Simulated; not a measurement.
Run on a (001) slab of ScBr3 (parent structure as set up here; 4 atoms in the cell): self-consistent single point.

Method: LDA (PW92), default PAW files made with PBE (plane waves).

The change in words: vacuum of 6 angstrom (first run: 10 Å). Reference geometry:
```
CELL_PARAMETERS angstrom
      5.09899     0.00000     0.00000
      0.00000     5.09899     0.00000
      0.00000     0.00000    12.54950
ATOMIC_POSITIONS crystal
  Sc 0.99959 0.00891 0.60364
  Br 0.49286 0.99349 0.59771
  Br 0.00039 0.99658 0.39747
  Br 0.00715 0.50102 0.60434
```

Reference input (self-consistent single point, DFT, LDA (PW92), plane waves, default PAW files made with PBE): basis.ecutwfc = 420 eV; kpoints.mp_grid.grid = 4 4 1; hamiltonian.xc = lda; hamiltonian.pseudopotentials = {kind: paw} (the program's default PAW files); scf.occupations.method = methfessel_paxton; scf.occupations.width = 0.1 eV; efield.axis = 3; efield.dipole_correction = true. This run's input differs from it in these lines:

Input for the program:
```diff
@@ -4,8 +4,8 @@
     - [0.000000, 5.098988, 0.000000]
-    - [0.000000, 0.000000, 12.549500]
+    - [0.000000, 0.000000, 8.596140]
   atoms:
-    - { symbol: Sc, position: [-0.000407, 0.008912, 0.603636] }
-    - { symbol: Br, position: [0.492863, -0.006511, 0.597708] }
-    - { symbol: Br, position: [0.000392, -0.003424, 0.397470] }
-    - { symbol: Br, position: [0.007152, 0.501023, 0.604342] }
+    - { symbol: Sc, position: [0.999593, 0.008912, 0.649975] }
+    - { symbol: Br, position: [0.492863, 0.993489, 0.641321] }
+    - { symbol: Br, position: [0.000392, 0.996576, 0.348994] }
+    - { symbol: Br, position: [0.007152, 0.501023, 0.651006] }
 basis:
```

Log, with long lists cut:

```
SCF iter   1: F=—  HF=-10175.613950 eV  |F-HF|=—  |Δ(HF+E_count)|=         —  Δρ=5.47e-3  dr2=2.12e-1  ethr=1.77e-3  p=0.462 e·Å  D=3.74e-1 V/Å  ΔV_dip=-3.21 eV  dr2_dipole=9.67e-2  V_vac-E_F(+/−)=3.85/7.17 eV  ⟨swp⟩=6.7  Hψ=1138  notcnv=0
all-band conjugate gradients solve this SCF's bands
efield: sawtooth ramp at fractional position 0.9500 (placed from the atoms, in the widest stretch of the axis that holds none …
   [... lines left out ...]
WARN: efield: at this solve's end the planar-averaged density reaches 1.54e-2 e/Å³ inside the ramp window [0.8337, 0.1663] (bound 1e-5 e/Å³) …
SCF 1 converged in 9 iterations: F = -10175.582188 eV  dr2 = 8.13e-9
the forces of this run sum to 3.638e-2 eV/Å along one axis, over √4 times 1.000e-2 eV/Å (the walk's relax.f_tol, or that key's default on a run that moves no …
Stability not checked (fill_not_monotonic)
Free energy (F): -10175.582188 eV
Internal energy: -10175.582188 eV  (E = F + TS)
E sigma→0 (E₀):  -10175.582188 eV
Fermi energy:    -0.816261 eV
Dipole field:    D = 0.322052 V/Å  (p = 0.397773 e·Å, saw-weighted, corrected)
   [... lines left out ...]
Levels:          The Fermi level and band energies are counted from a zero that moves with the ramp; work functions are not
   [... lines left out ...]
Vacuum region:   at the solve's end the planar-averaged density reaches 1.54e-2 e/Å³ inside the ramp window [0.8337, 0.1663] (bound 1e-5 e/Å³)
--- Forces (eV/Å), atoms counted from 1 ---
  atom   1  Sc    -0.22440090    -0.21420602    -2.80557681
  atom   2  Br     0.35971503     0.00203965     0.54926413
  atom   3  Br    -0.04642919     0.05991478     1.69212051
  atom   4  Br    -0.08887509     0.15222133     0.52781510
```

The run converged in 9 iterations. Against the reference run the free energy rises by 5.3 meV/atom, the largest force goes from 2.747 to 2.823 eV/Å and the gap on the mesh goes from 1.513 to 1.503 eV.

The starting cell was generated: these elements placed on a structure prototype, without a prior relaxation; it need not be a known phase or ordering of this composition. The slab is cut from that crystal, and its faces are unrelaxed. Its atoms were displaced at random. Spin polarisation is off, though cut faces can carry moments; a gap of a slab can lie between surface states. Forces in this geometry exceed 1 eV/Å.
